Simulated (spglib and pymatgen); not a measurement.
An unreduced description of a crystal follows.

```cif
data_H14Mg6Mn2
_chemical_formula_sum 'H14 Mg6 Mn2'
_space_group_name_H-M_alt 'P 1'
_space_group_IT_number 1
_cell_length_a 11.19655
_cell_length_b 4.64239
_cell_length_c 10.18876
_cell_angle_alpha 90.000
_cell_angle_beta 24.496
_cell_angle_gamma 78.035
loop_
_space_group_symop_operation_xyz
  'x, y, z'
loop_
_atom_site_label
_atom_site_type_symbol
_atom_site_fract_x
_atom_site_fract_y
_atom_site_fract_z
_atom_site_occupancy
H1 H 0.12035 0.83462 0.35178 1
H2 H 0.61087 0.34411 0.17501 1
H3 H 0.61087 0.34411 0.86127 1
H4 H 0.44736 0.18060 0.52477 1
H5 H 0.44736 0.18060 0.83851 1
H6 H 0.12035 0.34411 0.66552 1
H7 H 0.44736 0.67112 0.52477 1
H8 H 0.12035 0.83462 0.66552 1
H9 H 0.95685 0.67112 0.32903 1
H10 H 0.95053 0.17428 0.17848 1
H11 H 0.95685 0.67112 0.01529 1
H12 H 0.12035 0.34411 0.35178 1
H13 H 0.44736 0.67112 0.83851 1
H14 H 0.61719 0.84095 0.01182 1
Mg1 Mg 0.95053 0.17428 0.99418 1
Mg2 Mg 0.61719 0.84095 0.19612 1
Mg3 Mg 0.28386 0.50761 0.84515 1
Mg4 Mg 0.95053 0.17428 0.36278 1
Mg5 Mg 0.61719 0.84095 0.82752 1
Mg6 Mg 0.28386 0.50761 0.34515 1
Mn1 Mn 0.28386 0.50761 0.09515 1
Mn2 Mn 0.28386 0.50761 0.59515 1
```

**Question.** Reduce this cell to its standard setting and name the space group.

**Answer.** Hexagonal, point group 6/mmm, Pearson symbol hP22; the primitive cell holds 22 atoms. Sites, in one of the equivalent choices of origin:

Space group P6₃/mmc (No. 194); a = b = 4.6424 Å, c = 10.1888 Å, α = β = 90.00°, γ = 120.00°

| atom | site | symmetry | x | y | z |
|---|---|---|---|---|---|
| Mg | 2b | -6m2 | 0.0000 | 0.0000 | 0.2500 |
| Mg | 4f | 3m. | 0.3333 | 0.6667 | 0.0657 |
| Mn | 2a | -3m. | 0.0000 | 0.0000 | 0.0000 |
| H | 12k | .m. | 0.3270 | 0.1635 | 0.0931 |
| H | 2c | -6m2 | 0.3333 | 0.6667 | 0.2500 |

The structure is the DFT-relaxed one (GGA, GGA+U or r2SCAN) of Materials Project entry mp-643573. Analysis: spglib and pymatgen, 0.01 Å.
